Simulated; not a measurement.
# The 2H-ZrBr2 bilayer (2H stacking) between two gates, part 2 of 4

Aim: screening and gap of the neutral 2H-ZrBr2 bilayer (2H stacking) between oppositely charged gates.

Plane-wave DFT, PBE-D3(BJ), built-in PAW.

So far. Step 2 (Relaxing the slab): The lattice constant a goes from 3.798 to 3.517 Å.

## 3. Gated layer, displacement field 0, start network

The slab is cut off from its images along the normal. Two sheets of opposite charge stand for the gates, so the stack stays neutral in a displacement field; barriers ahead of the sheets keep electrons from leaking to them. The uncharged case sets the zero.

The cell differs from the one that the last finished run ended in (c 52.383 → 51.234 Å).

The input, input.yaml:

```yaml
crystal:
  lattice:
    - [3.5173454016, 0.0, 0.0]
    - [-1.7586727008, 3.0461104717, 0.0]
    - [0.0, 0.0, 51.2335522385]
  atoms:
    - { symbol: Br, position: [0.3333333333, 0.6666666667, 0.3972006451] }
    - { symbol: Zr, position: [0.0, 0.0, 0.4330404454] }
    - { symbol: Br, position: [0.3333333333, 0.6666666667, 0.4687932914] }
    - { symbol: Br, position: [0.0, 0.0, 0.5312067086] }
    - { symbol: Zr, position: [0.3333333333, 0.6666666667, 0.5669595546] }
    - { symbol: Br, position: [0.0, 0.0, 0.6027993549] }
  periodic: [true, true, false]
  symmetry: { detect: true }
kpoints:
  mp_grid: { grid: [24, 24, 1] }
  band_path:
    path: [[0, 0, 0], [0.5, 0, 0], [0.33333333, 0.33333333, 0], [0, 0, 0]]
    npoints: 16
hamiltonian:
  xc: pbe
  dispersion: d3bj
scf:
  occupations: { method: fermi_dirac, width: 0.02585 }
  convergence: { dr2_threshold: 1.0e-10 }
output:
  forces: true
  eigenvalues: true
  dos: { projected: true, e_range: [-3, 3], de: 0.01 }
  write_potential: true
  write_density: true
  volumetric_format: npy
  elf: true
external_charges:
  - { charge: 0, barrier: 10, axis: 3, height: 34.384, sigma: 0.25 }
  - { charge: 0, barrier: 10, axis: 3, height: 16.85, sigma: 0.25 }
```

Launch:

```sh
$ dft run input.yaml --threads 4 --pin off --max-ram 16384MiB --backend cpu --events-out ev --progress --plain --runs-dir out
```

Numbers of over 12 decimals in the logs are rounded to 6 here.

Log:

```text
[...]
Crystal: 6 atoms, lattice volume = 548.928 Å³
Basis set: ecut = 420 eV, 10677 PW (Γ), exchange–correlation on 48×48×720 points (8 copies of the dense FFT grid, shifted against one another)
Bands: 32, of which v1, the nominal top of the filled ones, is band 26 counted from 1 (25 counted from 0)
Symmetry: 6 space group operations
k-points: 61 of 576 (time reversal used)
[...]
SCF iter   1: F=—  HF=-19510.073174 eV  |F-HF|=—  |Δ(HF+E_count)|=         —  Δρ=1.89e-3  dr2=1.87e-2  ethr=1.77e-3  ⟨swp⟩=15.0  Hψ=15350  notcnv=0
[...]
SCF iter  11: F=-19510.085168 eV  HF=-19510.085168 eV  |F-HF|=1.09e-10  |Δ(HF+E_count)|=  3.57e-10  Δρ=4.69e-8  dr2=9.58e-11  ethr=1.00e-12  ⟨swp⟩=11.0  Hψ=13221  notcnv=0
SCF 1 converged in 11 iterations: F = -19510.085168 eV  dr2 = 9.58e-11
[...]
NSCF: frozen V_eff on 49 k-points
WARN: The output density's exchange-correlation potential varies sharply where the density is thin. Do not read a vacuum level from v_tot or v_xc, or from such a field of the output density. On a cell that repeats whose density bears no net charge and no dipole along the vacuum's axis use v_es (v_loc + v_h of the components); under efield.dipole_correction with no amplitude use v_es + v_field, which holds any externa [...]
SCF converged after 11 iterations
Free energy (F): -19510.085168 eV
[...]
Internal energy: -19510.085168 eV  (E = F + TS)
E sigma→0 (E₀):  -19510.085168 eV
Entropy (-TS):   -0.000000 eV (-0.000 meV/atom)
Fermi energy:    -3.290899 eV
[...]
--- Forces (eV/Å), atoms and charges each counted from 1 ---
  atom   1  Br    -0.00000000     0.00000000     0.00378853
  atom   2  Zr    -0.00000000     0.00000000     0.00251010
  atom   3  Br    -0.00000000     0.00000000    -0.00077906
  atom   4  Br     0.00000000    -0.00000000     0.00078353
  atom   5  Zr     0.00000000    -0.00000000    -0.00251390
  atom   6  Br     0.00000000    -0.00000000    -0.00377979
  external charge   1     0.00000000     0.00000000     0.00475920
  external charge   2     0.00000000     0.00000000    -0.00476552
  max |Σ_I F_I| component, the external charges' with the atoms': 3.09e-6 eV/Å
--- Band table (eV; the first three rows and the last of 61) ---
  k-point 0: bands = [... 22 lower, -7.0452, -7.0452, -4.4192, -4.1455, -2.5063, -2.5063, -2.4600, -2.4600, ... 2 higher]
  k-point 1: bands = [... 22 lower, -7.0992, -7.0701, -4.4091, -4.1503, -2.5246, -2.5019, -2.4938, -2.4465, ... 2 higher]
  k-point 2: bands = [... 22 lower, -7.1834, -7.1415, -4.3835, -4.1701, -2.6090, -2.5650, -2.4539, -2.4044, ... 2 higher]
  k-point 60: bands = [... 22 lower, -8.3376, -8.3375, -3.6692, -3.6141, -1.8514, -1.6895, -1.6895, -1.4632, ... 2 higher]
```

Wall time 64 s (4 threads of Arm Neoverse V1, shared host); peak memory 1.4 GiB.

Reading the cycles: dr2 is the Hartree energy of the density residual (eV), the measure of convergence; HF is the Harris–Foulkes estimate of the energy, which meets the free energy F at convergence.

Numbers from this step:

```
gap along the path                                                                  : 0.6852 eV
smallest direct gap along the path                                                  : 1.412 eV
gap, the smaller of path and mesh                                                   : 0.6852 eV
potential beyond the upper barrier and gate, less the barrier, from the Fermi level : 3.291 eV
```

The electron's electrostatic potential energy less the Fermi level oscillates, so the rows of the table below give means over windows of 2 Å about each position, cut where the curve ends. Its maxima inside the range that stand out by 2 % of the span (Å: eV): 22.2: -9.19, 25.6: -1.55, 29.0: -9.19. Its minima: 21.3: -10.9, 23.1: -10.9, 28.2: -10.9, 29.9: -10.9.

Running mean over a fixed 2.7 Å (it still follows the layers) of the planar mean; beyond a gate it holds the 10 eV model barrier. The electron's electrostatic potential energy less the Fermi level by z; means over each step:

```
z (Å)  electron's electrostatic potential energy less the Fermi level (eV)
    4                                                                 13.3
    6                                                                 13.3
    8                                                                 13.3
   10                                                                 13.3
   12                                                                 13.3
   14                                                                 13.3
   16                                                                 11.1
   18                                                                 3.88
   20                                                                -5.19
   22                                                                -10.1
   24                                                                -6.92
   26                                                                -2.97
   28                                                                -9.12
   30                                                                -9.27
   32                                                                -1.62
   34                                                                 6.83
   36                                                                 12.7
   38                                                                 13.3
   40                                                                 13.3
   42                                                                 13.3
   44                                                                 13.3
   46                                                                 13.3
```

The density of states has structure finer than the step of the table below, so its rows give means over 0.2 eV, whole bins alone (the curve runs from -3 to 1.12 eV). Peaks (eV: height): -1.08: 13.6, 0.49: 3.68, 0.68: 6.55.

Density of states against energy, zero at the Fermi level of the run, which the smearing sets inside the gap; means over each step:

```
energy (eV)  density of states (states/eV a cell)
       -1.8                                     0
       -1.6                                 0.204
       -1.4                                  3.67
       -1.2                                  6.49
       -1.0                                  6.05
       -0.8                                  1.98
       -0.6                                  1.13
       -0.4                                 0.598
       -0.2                                     0
        0.0                                     0
        0.2                                     0
        0.4                                  1.60
        0.6                                  2.79
        0.8                                  3.82
        1.0                                  3.46
```

Projected DOS per atom over height of the atomic layer and energy from the Fermi level. Layers: Br Zr Br Br Zr Br from below.

Values in states/eV, 22 rows by 6 columns, each cell a mean:
```
0.15 1.32 0.13 0.13 1.32 0.15
0.18 1.39 0.16 0.16 1.39 0.18
0.20 1.38 0.18 0.18 1.38 0.20
0.11 0.85 0.12 0.12 0.85 0.11
0.01 0.08 0.01 0.01 0.08 0.01
0.00 0.00 0.00 0.00 0.00 0.00
0.00 0.00 0.00 0.00 0.00 0.00
0.00 0.02 0.00 0.00 0.02 0.00
0.01 0.37 0.01 0.01 0.37 0.01
0.02 0.53 0.02 0.02 0.53 0.02
0.06 1.00 0.07 0.07 1.00 0.06
0.17 2.93 0.17 0.17 2.93 0.17
0.14 2.64 0.14 0.14 2.64 0.14
0.11 1.53 0.10 0.10 1.53 0.11
0.01 0.09 0.01 0.01 0.09 0.01
0.00 0.00 0.00 0.00 0.00 0.00
0.00 0.00 0.00 0.00 0.00 0.00
0.00 0.00 0.00 0.00 0.00 0.00
0.00 0.00 0.00 0.00 0.00 0.00
0.00 0.00 0.00 0.00 0.00 0.00
0.00 0.00 0.00 0.00 0.00 0.00
0.00 0.00 0.00 0.00 0.00 0.00
```
Columns: height of the atomic layer (Å) from 20.4 to 30.9 (not evenly spaced); rows upwards: energy from the Fermi level (eV) from -2.98 to 1.12.

Electronic bands along the path, in eV, zero at the Fermi level of the run, which the smearing sets inside the gap:

```
  point  band 23  band 24  band 25  band 26  band 27  band 28  band 29  band 30
      Γ    -3.75    -3.75    -1.13    -0.85     0.78     0.78     0.83     0.83
halfway    -4.13    -4.06    -1.24    -1.18     0.64     0.92     1.39     1.41
      M    -4.27    -4.17    -1.52    -1.41     1.64     1.95     2.01     2.24
halfway    -5.01    -4.90    -0.99    -0.90     1.76     1.83     1.88     2.01
      K    -5.05    -5.05    -0.38    -0.32     1.44     1.60     1.60     1.83
halfway    -4.45    -4.38    -1.13    -1.08     0.43     0.75     1.56     1.80
      Γ    -3.75    -3.75    -1.13    -0.85     0.78     0.78     0.83     0.83
```

Valence density in the ca plane at fractional y = 0.667, with atoms of Br and Zr within 0.2 Å of it. It is the smooth field of the valence electrons, not physical close to the nuclei.

Ten steps, logarithmic in the rise over the least value, from '0' (0.0 e/Å³) to '9' (3.9 e/Å³), each cell a mean:
```
00000000000000000123333455433332111134555433
00000000000000000112223455432222111134555433
00000000000000001234443444434443211124454434
00000000000000002456665433345666421123344457
00000000000000013577776433457777642111233589
00000000000000013675476433467547642111223699
00000000000000013676676433467667642111223699
00000000000000012467765433356776531112333478
00000000000000001345554444444554321123444445
```
Columns run along c (16.0 Å, from fractional 0.26 to 0.57 of the cell), rows up along a (3.5 Å). Atoms in or near the plane, at fractional coordinates: Br at (0.40, 0.33), Br at (0.47, 0.33), Zr at (0.57, 0.33).

ELF in the ca plane at fractional y = 0.667, with atoms of Br and Zr within 0.2 Å of it. It is the smooth field of the valence electrons, not physical close to the nuclei.

Values, 5 rows by 16 columns, each cell a mean:
```
0.00 0.00 0.00 0.00 0.00 0.01 0.11 0.20 0.15 0.25 0.16 0.15 0.07 0.69 0.76 0.31
0.00 0.00 0.00 0.00 0.01 0.11 0.48 0.60 0.22 0.19 0.51 0.55 0.11 0.53 0.64 0.23
0.00 0.00 0.00 0.00 0.03 0.41 0.81 0.53 0.50 0.29 0.64 0.70 0.36 0.10 0.20 0.57
0.00 0.00 0.00 0.00 0.04 0.46 0.77 0.27 0.55 0.33 0.48 0.55 0.42 0.05 0.15 0.62
0.00 0.00 0.00 0.00 0.01 0.24 0.73 0.79 0.33 0.19 0.72 0.77 0.19 0.34 0.46 0.32
```
Columns run along c (16.0 Å, from fractional 0.26 to 0.57 of the cell), rows up along a (3.5 Å). Atoms in or near the plane, at fractional coordinates: Br at (0.40, 0.33), Br at (0.47, 0.33), Zr at (0.57, 0.33).

Electrostatic potential energy in the ca plane at fractional y = 0.667, with atoms of Br and Zr within 0.2 Å of it. With pseudopotentials it is smooth inside the atoms' cores, unlike the true potential.

Ten even steps from '0' (-76 eV) to '9' (10 eV), each cell a mean:
```
99999999999888888888888777788888888888778888
99999999999888888888888776778888888888778888
99999999999888888888888777788888888888888887
99999999999888888876678888887667888888888765
99999999999888888741037888874102688888888641
99999999999888888610006888872000588888887620
99999999999888888720016888873001588888887620
99999999999888888863357888886435788888888753
99999999999888888887788877788778888888888877
```
Columns run along c (16.0 Å, from fractional 0.26 to 0.57 of the cell; values clipped at the 3rd and 97th percentile), rows up along a (3.5 Å). Atoms in or near the plane, at fractional coordinates: Br at (0.40, 0.33), Br at (0.47, 0.33), Zr at (0.57, 0.33).

The gap, the smaller of path and mesh, is 0.685 eV.

## 4. Gated layer, displacement field 0.905 V/nm

input.yaml: that of step 3 with these lines changed.

```diff
@@ -28,3 +28,2 @@
   eigenvalues: true
-  dos: { projected: true, e_range: [-3, 3], de: 0.01 }
   write_potential: true
@@ -32,5 +31,6 @@
   volumetric_format: npy
-  elf: true
 external_charges:
   - { charge: 0, barrier: 10, axis: 3, height: 34.384, sigma: 0.25 }
+  - { charge: -0.005357, axis: 3, height: 35.884, sigma: 0.5 }
   - { charge: 0, barrier: 10, axis: 3, height: 16.85, sigma: 0.25 }
+  - { charge: 0.005357, axis: 3, height: 15.35, sigma: 0.5 }
```

Log:

```text
[...]
Crystal: 6 atoms, lattice volume = 548.928 Å³
Basis set: ecut = 420 eV, 10677 PW (Γ), exchange–correlation on 48×48×720 points (8 copies of the dense FFT grid, shifted against one another)
Bands: 32, of which v1, the nominal top of the filled ones, is band 26 counted from 1 (25 counted from 0)
Symmetry: 6 space group operations
k-points: 61 of 576 (time reversal used)
[...]
SCF iter   1: F=—  HF=-19510.896368 eV  |F-HF|=—  |Δ(HF+E_count)|=         —  Δρ=1.31e-2  dr2=3.84e0  ethr=3.10e-3  ⟨swp⟩=15.2  Hψ=15648  notcnv=0
[...]
SCF iter  14: F=-19510.082948 eV  HF=-19510.082948 eV  |F-HF|=6.55e-11  |Δ(HF+E_count)|=  1.93e-10  Δρ=2.58e-8  dr2=7.85e-12  ethr=1.00e-12  ⟨swp⟩=23.2  Hψ=19088  notcnv=0
SCF 1 converged in 14 iterations: F = -19510.082948 eV  dr2 = 7.85e-12
[...]
SCF converged after 14 iterations
Free energy (F): -19510.082948 eV
[...]
Internal energy: -19510.082948 eV  (E = F + TS)
E sigma→0 (E₀):  -19510.082948 eV
Entropy (-TS):   -0.000000 eV (-0.000 meV/atom)
Fermi energy:    -3.278747 eV
[...]
--- Forces (eV/Å), atoms and charges each counted from 1 ---
  atom   1  Br    -0.00000000     0.00000000    -0.00534121
  atom   2  Zr    -0.00000000     0.00000000     0.01947038
  atom   3  Br    -0.00000000     0.00000000    -0.00835290
  atom   4  Br     0.00000000    -0.00000000    -0.00721301
  atom   5  Zr     0.00000000    -0.00000000     0.01446925
  atom   6  Br     0.00000000    -0.00000000    -0.01246050
  external charge   1     0.00000000     0.00000000     0.00448687
  external charge   2     0.00000000     0.00000000    -0.00024244
  external charge   3     0.00000000     0.00000000    -0.00505850
  external charge   4     0.00000000     0.00000000     0.00024221
  max |Σ_I F_I| component, the external charges' with the atoms': 1.55e-7 eV/Å
--- Band table (eV; the first three rows and the last of 61) ---
  k-point 0: bands = [... 22 lower, -6.9961, -6.9961, -4.4342, -4.1314, -2.5520, -2.5520, -2.4152, -2.4152, ... 2 higher]
  k-point 1: bands = [... 22 lower, -7.0512, -7.0211, -4.4248, -4.1355, -2.5791, -2.5391, -2.4484, -2.4021, ... 2 higher]
  k-point 2: bands = [... 22 lower, -7.2060, -7.0924, -4.4019, -4.1526, -2.6557, -2.5194, -2.4985, -2.3607, ... 2 higher]
  k-point 60: bands = [... 22 lower, -8.3887, -8.2820, -3.7118, -3.5724, -1.8622, -1.7542, -1.6257, -1.4534, ... 2 higher]
```

Wall time 64 s (4 threads); peak memory 1.3 GiB; 4.2 min of CPU time.

Numbers from this step:

```
gap along the path                                                                  : 0.6293 eV
smallest direct gap along the path                                                  : 1.347 eV
gap, the smaller of path and mesh                                                   : 0.6293 eV
potential beyond the upper barrier and gate, less the barrier, from the Fermi level : 3.719 eV
```

The electronic bands at the labelled points (eV, zero at the Fermi level of the run, which the smearing sets inside the gap):

```
  point  band 23  band 24  band 25  band 26  band 27  band 28  band 29  band 30
      Γ    -3.72    -3.72    -1.16    -0.85     0.73     0.73     0.86     0.86
halfway    -4.18    -4.04    -1.30    -1.15     0.61     0.92     1.33     1.39
      M    -4.32    -4.15    -1.56    -1.39     1.62     1.95     1.98     2.24
halfway    -4.97    -4.89    -1.03    -0.88     1.73     1.78     1.91     2.01
      K    -5.11    -5.00    -0.43    -0.29     1.42     1.52     1.65     1.83
halfway    -4.42    -4.34    -1.18    -1.05     0.40     0.75     1.53     1.79
      Γ    -3.72    -3.72    -1.16    -0.85     0.73     0.73     0.86     0.86
```

The gap, the smaller of path and mesh, is 0.629 eV.

## 5. Gated layer, displacement field 1.81 V/nm

input.yaml: that of step 4 with these lines changed.

```diff
@@ -33,4 +33,4 @@
   - { charge: 0, barrier: 10, axis: 3, height: 34.384, sigma: 0.25 }
-  - { charge: -0.005357, axis: 3, height: 35.884, sigma: 0.5 }
+  - { charge: -0.010714, axis: 3, height: 35.884, sigma: 0.5 }
   - { charge: 0, barrier: 10, axis: 3, height: 16.85, sigma: 0.25 }
-  - { charge: 0.005357, axis: 3, height: 15.35, sigma: 0.5 }
+  - { charge: 0.010714, axis: 3, height: 15.35, sigma: 0.5 }
```

Log:

```text
[...]
Crystal: 6 atoms, lattice volume = 548.928 Å³
Basis set: ecut = 420 eV, 10677 PW (Γ), exchange–correlation on 48×48×720 points (8 copies of the dense FFT grid, shifted against one another)
Bands: 32, of which v1, the nominal top of the filled ones, is band 26 counted from 1 (25 counted from 0)
Symmetry: 6 space group operations
k-points: 61 of 576 (time reversal used)
[...]
--- Band table (eV; the first three rows and the last of 61) ---
  k-point 0: bands = [... 22 lower, -6.9306, -6.9306, -4.4724, -4.0959, -2.6153, -2.6153, -2.3545, -2.3545, ... 2 higher]
  k-point 1: bands = [... 22 lower, -6.9864, -6.9554, -4.4642, -4.0987, -2.6440, -2.6024, -2.3863, -2.3415, ... 2 higher]
  k-point 2: bands = [... 22 lower, -7.1424, -7.0254, -4.4457, -4.1116, -2.7196, -2.5615, -2.4587, -2.3003, ... 2 higher]
  k-point 60: bands = [... 22 lower, -8.4327, -8.2238, -3.7741, -3.5129, -1.8917, -1.8193, -1.5632, -1.4270, ... 2 higher]
[key lines of the parts left out:]
SCF converged after 14 iterations
Free energy (F): -19510.076291 eV
Fermi energy:    -3.267699 eV
```

It took 64 s on 4 threads; peak memory 1.3 GiB.

The gap, the smaller of path and mesh, is 0.533 eV.

## 6. Gated layer, displacement field 2.71 V/nm

input.yaml: that of step 5 with these lines changed.

```diff
@@ -33,4 +33,4 @@
   - { charge: 0, barrier: 10, axis: 3, height: 34.384, sigma: 0.25 }
-  - { charge: -0.010714, axis: 3, height: 35.884, sigma: 0.5 }
+  - { charge: -0.016071, axis: 3, height: 35.884, sigma: 0.5 }
   - { charge: 0, barrier: 10, axis: 3, height: 16.85, sigma: 0.25 }
-  - { charge: 0.010714, axis: 3, height: 15.35, sigma: 0.5 }
+  - { charge: 0.016071, axis: 3, height: 15.35, sigma: 0.5 }
```

Log:

```text
[...]
Crystal: 6 atoms, lattice volume = 548.928 Å³
Basis set: ecut = 420 eV, 10677 PW (Γ), exchange–correlation on 48×48×720 points (8 copies of the dense FFT grid, shifted against one another)
Bands: 32, of which v1, the nominal top of the filled ones, is band 26 counted from 1 (25 counted from 0)
Symmetry: 6 space group operations
k-points: 61 of 576 (time reversal used)
[...]
--- Band table (eV; the first three rows and the last of 61) ---
  k-point 0: bands = [... 22 lower, -6.8645, -6.8645, -4.5228, -4.0499, -2.6800, -2.6800, -2.2942, -2.2942, ... 2 higher]
  k-point 1: bands = [... 22 lower, -6.9207, -6.8888, -4.5158, -4.0517, -2.7094, -2.6670, -2.3256, -2.2812, ... 2 higher]
  k-point 2: bands = [... 22 lower, -7.0780, -6.9570, -4.5005, -4.0614, -2.7848, -2.6261, -2.3989, -2.2402, ... 2 higher]
  k-point 60: bands = [... 22 lower, -8.4651, -8.1644, -3.8383, -3.4534, -1.9339, -1.8845, -1.5025, -1.3899, ... 2 higher]
[key lines of the parts left out:]
SCF converged after 14 iterations
Free energy (F): -19510.065205 eV
Fermi energy:    -3.263083 eV
```

Wall time 65 s (4 threads); peak memory 1.3 GiB; 4.3 min of CPU time.

The electronic bands at the labelled points (eV, zero at the Fermi level of the run, which the smearing sets inside the gap):

```
  point  band 23  band 24  band 25  band 26  band 27  band 28  band 29  band 30
      Γ    -3.60    -3.60    -1.26    -0.79     0.58     0.58     0.97     0.97
halfway    -4.25    -3.93    -1.44    -1.05     0.51     0.96     1.19     1.30
      M    -4.45    -4.05    -1.69    -1.30     1.52     1.86     2.01     2.22
halfway    -4.87    -4.81    -1.17    -0.78     1.63     1.64     1.97     2.08
      K    -5.20    -4.90    -0.58    -0.19     1.33     1.38     1.76     1.87
halfway    -4.33    -4.22    -1.33    -0.94     0.31     0.80     1.43     1.67
      Γ    -3.60    -3.60    -1.26    -0.79     0.58     0.58     0.97     0.97
```

The gap, the smaller of path and mesh, is 0.424 eV.

(Continued in part 3 of 4.)

[Logs are printed without paths, hosts, clocks, repeated set-up lines and the standing remarks that a program may print on its own settings, such as how far it seeks lower states.]

[Hosts, paths, dates, database ids (printed as entryN), source tags and the programs' standing remarks are cut or masked in the printed files.]

[Maps of the electrostatic potential energy from the program leave out the sawtooth potential of an applied field or a dipole correction, so their vacuum need not be flat; planar profiles and work functions include it.]

[The density of states shown here was stored with 400 of the rows of the run's finer table, so its peaks can read low, often by over a quarter, or be missed, and its means over a window can be off by a tenth or more.]
